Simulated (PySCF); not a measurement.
Gas-phase reaction: 3 SiOF2 + 3 SiCl2 = SiF4 + Si3O3 + 2 SiCl3F

Method: PySCF energies plus ideal-gas RRHO corrections (1 bar). † marks an energy on the PBE0/def2-TZVP geometry and frequencies; other levels use their own. CCSD(T) freezes the core. All species are closed-shell singlets. SiOF2, Si3O3: computed as isolated molecules; such fragments, hydroxides, amides, oligomers or adducts are transient or little studied in the gas. CCSD(T) isn't extrapolated to the basis-set limit; its ΔH°(298 K) is -960.4 kJ in def2-SVP and -960.1 kJ in def2-TZVPP. The harmonic model lacks anharmonicity and excited electronic states, which grow with temperature; levels with a mode under 35 cm⁻¹ are left out. Soft modes under 120 cm⁻¹ make the harmonic entropy rough for Si3O3.

| level | ΔE electronic, kJ | ΔH°(298 K), kJ | ΔS°(298 K), J/K | ΔG°(2000 K), kJ |
|---|---|---|---|---|
| CCSD(T)/def2-SVP† | -973 | -960 | -400 | -220 |
| HF/def2-TZVP† | -1040 | -1028 | -400 | -287 |
| PBE/def2-SVP | -887 | -874 | -398 | -138 |
| PBE/def2-TZVP† | -853 | -841 | -400 | -101 |
| PBE0/def2-SVP† | -975 | -962 | -400 | -222 |
| PBE0/def2-TZVP | -950 | -937 | -400 | -197 |
| LDA/def2-TZVP† | -987 | -974 | -400 | -234 |
| ωB97M-V/def2-TZVP† | -983 | -971 | -400 | -230 |
ΔH° is lowest at HF/def2-TZVP† and highest at PBE/def2-TZVP†. No reference value is set beside these.
